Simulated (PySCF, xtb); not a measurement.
Si(H)2(vinyl)2 (C4H8Si), SMILES C=C[SiH2]C=C.

xtb 6.7.1 with GFN2-xTB at its own geometry gives an orbital gap of 4.23 eV and a dipole moment of 0.23 D.

Coordinates come from a B3LYP-D3(BJ)/def2-SVP optimisation. One conformer was computed; it need not be the lowest.

**Question.** What does PySCF with PBE0/def2-TZVP give? (The exact figures need the calculation; the answer reports its results.)

**Answer.** gap 7.07 eV (levels -7.78 and -0.72 eV), dipole 0.71 D.
